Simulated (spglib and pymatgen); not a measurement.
A powder of SnAsF₇ is trigonal.

Simulated powder pattern, Cu Kα1, λ = 1.54056 Å (kinematic, ideal powder, no thermal factors, no anomalous dispersion; the 18 strongest lines at most, above 1 %, up to 2θ = 90°):

```tsv
2θ (°)	I/Imax (%)
12.08	11
18.97	51
22.55	11
23.44	25
24.29	13
24.57	100
29.63	26
31.00	24
31.24	9.0
36.80	15
41.71	18
45.06	9.6
45.55	14
46.20	10
47.47	19
53.73	11
62.69	8.5
75.06	8.3
```

**Question.** Index the lines and give the lattice centring and cell parameters.

**Answer.** Centring R, a = 9.3492 Å, b = 9.3492 Å, c = 17.1660 Å, α = 90.00°, β = 90.00°, γ = 120.00°. Lines: 12.08° (1 0 -1 1), 18.97° (1 1 -2 0), 22.55° (0 2 -2 1), 23.44° (1 0 -1 4), 24.29° (2 0 -2 2), 24.57° (1 1 -2 3), 29.63° (2 1 -3 1), 31.00° (1 2 -3 2), 31.24° (0006), 36.80° (1 1 -2 6), 41.71° (2 2 -4 3), 45.06° (4 0 -4 1), 45.55° (1 3 -4 4), 46.20° (0 3 -3 6)+(3 0 -3 6), 47.47° (2 1 -3 7), 53.73° (3 2 -5 4), 62.69° (3 2 -5 7), 75.06° (5 2 -7 3)+(2 5 -7 3). The structure behind the pattern has space group R32, hexagonal axes (No. 155); the lines alone need not fix it.

The structure is the DFT-relaxed one (GGA, GGA+U or r2SCAN) of Materials Project entry mp-27405. Analysis: spglib and pymatgen, 0.01 Å.
